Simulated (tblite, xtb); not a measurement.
C2H6Al2Br4, singlet, geometry from GFN2-xTB (such geometries of metal compounds can be far from the true shape). Base run: GFN1-xTB (xtb).

Here is a job for xtb.
```
$ xtb mol.xyz --gfn 1 --json

# file mol.xyz
14

Al     1.27850792    -0.00224557    -0.01750719
Al    -1.28033339     0.00212614     0.07109735
C     -0.00008614     1.78419474    -0.02789524
H      0.87773782     2.28582649     0.42987077
H     -0.84316632     2.28607230     0.49095091
H     -0.03672415     2.16024312    -1.06329595
Br     2.47852280    -0.00103368     1.88352487
Br     2.24117416    -0.00206595    -2.04753026
C     -0.00806827    -1.78449920    -0.02022255
H     -0.88134148    -2.27802644     0.45638156
H      0.84042590    -2.28972051     0.48478620
H      0.00118816    -2.16567511    -1.05435175
Br    -2.34405030     0.00780940     2.05132610
Br    -2.37237413    -0.00457666    -1.89167234
```

Programs used: tblite, xtb; a row that names a program was run with it.

The base run was repeated with changes; each row names its change, and settings that it needs were set with it.

```csv
change,ΔE vs base (kJ/mol),HOMO-LUMO gap (eV),dipole (D),G_solv (kcal/mol),SCF cycles
base,0.00,3.70,0.30,-,11
etemp = 3000,-0.08,3.70,0.30,-,11
etemp = 5000,…,…,0.30,-,11
acc = 1000,0.02,3.70,0.25,-,6
program = tblite; method = gfn1; option = --spin-polarized,-0.04,-,-,-,-
alpb = ch2cl2,…,3.68,…,…,10
alpb = cs2,…,3.70,0.30,…,10
"program = tblite; method = gfn1; option = (--alpb, water)",-11.08,-,-,-,-
"program = tblite; method = gfn1; option = (--guess, eeq)",-0.04,-,-,-,-
file = coord,0.00,3.70,0.30,-,11
gbsa = water,-8.99,3.68,0.30,-2.18,10
program = tblite; method = gfn1,-0.04,-,-,-,-
```

### Question
Complete the blanks.

### Answer

- etemp = 5000, ΔE vs base (kJ/mol): -3.07
- etemp = 5000, HOMO-LUMO gap (eV): 3.72
- alpb = ch2cl2, ΔE vs base (kJ/mol): -46.1
- alpb = ch2cl2, dipole (D): 0.31
- alpb = ch2cl2, G_solv (kcal/mol): -11.02
- alpb = cs2, ΔE vs base (kJ/mol): -51.1
- alpb = cs2, G_solv (kcal/mol): -12.22

ALPB and GBSA are two models with their own fitted parameters for each solvent, which aren't always the measured dielectric constant.
